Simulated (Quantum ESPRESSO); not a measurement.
KZnClF₂, space group P4/mmm (No. 123):

```
CELL_PARAMETERS angstrom
      4.83699     0.00000     0.00000
      0.00000     4.22712     0.00000
      0.00000     0.00000     4.22712
ATOMIC_POSITIONS crystal
  K  0.00000 0.00000 0.00000
  Zn 0.50000 0.50000 0.50000
  Cl 0.00000 0.50000 0.50000
  F  0.50000 0.00000 0.50000
  F  0.50000 0.50000 0.00000
```
The cell was made here from a computed Materials Project entry: one of 3 F replaced by Cl, cell and atoms relaxed (PBE without dispersion, pw.x of a modified build of Quantum ESPRESSO, symmetry kept). The parent is KZnF3 in Pm-3m; whether this form has been observed was not checked. The swapped cell is a model, not a known phase. Stability against distortions was not tested.

```json
[
 {"site": "K", "Wyckoff letter": "a", "site symmetry": "4/mmm"},
 {"site": "Zn", "Wyckoff letter": "d", "site symmetry": "4/mmm"},
 {"site": "Cl", "Wyckoff letter": "c", "site symmetry": "4/mmm"},
 {"site": "F", "Wyckoff letter": "e", "site symmetry": "mmm"}
]
```

Cores are frozen. Against all-electron runs on small test molecules, this scheme's |Vzz| missed by +10 % on K, +4 % on Zn, −3 to −9 % on Cl, −6 to +4 % (−29 % in KF) on F.

Task: Where does symmetry force the field gradient to vanish or to be axial, and what does PBE PAW (JTH datasets; density from pw.x of Quantum ESPRESSO, gradients reconstructed from it by a script) give?

Result: 
```
site                                by symmetry  Vzz (a.u.)   η_Q
----  -----------------------------------------  ----------  ----
K     axial, η = 0 (an axis of order 3 or more)       0.133  0.00
Zn    axial, η = 0 (an axis of order 3 or more)       0.127  0.00
Cl    axial, η = 0 (an axis of order 3 or more)       1.332  0.00
F                                     η is free       1.214  0.06
```
